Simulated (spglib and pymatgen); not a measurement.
Space group I4/mcm (No. 140); a = b = 5.5208 Å, c = 23.6616 Å, α = β = γ = 90.00°

| atom | site | symmetry | x | y | z |
|---|---|---|---|---|---|
| Sr | 8g | 2.mm | 0.0000 | 0.5000 | 0.0997 |
| Sm | 4b | -42m | 0.0000 | 0.5000 | 0.2500 |
| Nb | 4c | 4/m.. | 0.0000 | 0.0000 | 0.0000 |
| Cu | 8f | 4.. | 0.0000 | 0.0000 | 0.1799 |
| O | 8h | m.2m | 0.1806 | 0.3194 | 0.0000 |
| O | 16l | ..m | 0.2545 | 0.2455 | 0.1860 |
| O | 8f | 4.. | 0.0000 | 0.0000 | 0.0838 |

Which lines does a powder of this crystal give with Mo Kα radiation (λ = 0.71073 Å)?

Simulated powder pattern, Mo Kα, λ = 0.71073 Å (kinematic, ideal powder, no thermal factors, no anomalous dispersion; the 30 strongest lines at most, above 1 %, up to 2θ = 45°):

| 2θ (°) | d (Å) | I/Imax (%) | hkl |
|---|---|---|---|
| 3.44 | 11.831 | 18 | (002) |
| 6.89 | 5.915 | 5.6 | (004) |
| 11.00 | 3.707 | 12 | (112) |
| 14.72 | 2.774 | 100 | (116) |
| 14.79 | 2.760 | 57 | (200) |
| 17.28 | 2.366 | 4.8 | (0 0 10) |
| 17.34 | 2.357 | 19 | (118) |
| 18.08 | 2.261 | 8.4 | (206) |
| 20.28 | 2.018 | 7.4 | (208) |
| 20.77 | 1.972 | 8.9 | (0 0 12) |
| 20.98 | 1.952 | 38 | (220) |
| 23.75 | 1.727 | 4.1 | (312) |
| 25.59 | 1.604 | 14 | (2 0 12) |
| 25.72 | 1.596 | 47 | (316) |
| 26.49 | 1.551 | 6.0 | (1 1 14) |
| 27.30 | 1.506 | 3.9 | (2 2 10) |
| 27.34 | 1.503 | 8.9 | (318)+(323) |
| 28.55 | 1.441 | 6.0 | (2 0 14) |
| 29.69 | 1.387 | 11 | (2 2 12) |
| 29.84 | 1.380 | 12 | (400) |
| 32.30 | 1.278 | 5.6 | (2 2 14) |
| 33.43 | 1.236 | 9.0 | (336) |
| 33.46 | 1.234 | 12 | (420) |
| 34.03 | 1.214 | 6.3 | (3 1 14) |
| 36.58 | 1.132 | 3.9 | (1 1 20) |
| 36.63 | 1.131 | 5.0 | (4 0 12) |
| 39.71 | 1.046 | 7.4 | (4 2 12) |
| 39.80 | 1.044 | 11 | (516) |
| 42.55 | 0.979 | 4.3 | (3 1 20) |
| 42.71 | 0.976 | 3.5 | (440) |

The structure is the DFT-relaxed one (GGA, GGA+U or r2SCAN) of Materials Project entry mp-18490. (spglib and pymatgen; tolerance 0.01 Å.)
